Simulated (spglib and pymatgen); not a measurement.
# Yb(FeGe)6: one structure

An unreduced description of a crystal follows.

```
CELL_PARAMETERS angstrom
      5.04410     0.00000     0.00000
      7.56615    -4.36832     8.05151
     -5.04410     0.00000    -8.05151
ATOMIC_POSITIONS crystal
  Fe 0.64086 0.39231 0.21747
  Fe 0.14150 0.39231 0.71811
  Fe 0.14086 0.39231 0.21747
  Fe 0.64150 0.89231 0.21811
  Fe 0.64150 0.39231 0.71811
  Fe 0.14086 0.89231 0.71747
  Ge 0.05785 0.55898 0.13446
  Ge 0.55785 0.55898 0.63446
  Ge 0.23520 0.89231 0.31181
  Ge 0.72452 0.22564 0.80113
  Ge 0.22452 0.22564 0.30113
  Ge 0.54716 0.89231 0.62377
  Yb 0.89118 0.89231 0.96779
```

Reduce this cell to its standard setting and name the space group.

Hexagonal, point group 6/mmm, Pearson symbol hP13; the primitive cell holds 13 atoms. Sites, in one of the equivalent choices of origin:

Space group P6/mmm (No. 191); a = 5.044 Å, b = 5.044 Å, c = 8.052 Å, α = 90.00°, β = 90.00°, γ = 120.00°

```csv
atom,site,symmetry,x,y,z
Yb,1a,6/mmm,0.0000,0.0000,0.0000
Fe,6i,2mm,0.5000,0.5000,0.2503
Ge,2c,-6m2,0.3333,0.6667,0.0000
Ge,2d,-6m2,0.3333,0.6667,0.5000
Ge,2e,6mm,0.0000,0.0000,0.3440
```

Coordinates from mp-1104694 of the Materials Project (computed, not measured). Worked out with spglib and pymatgen to 0.01 Å.
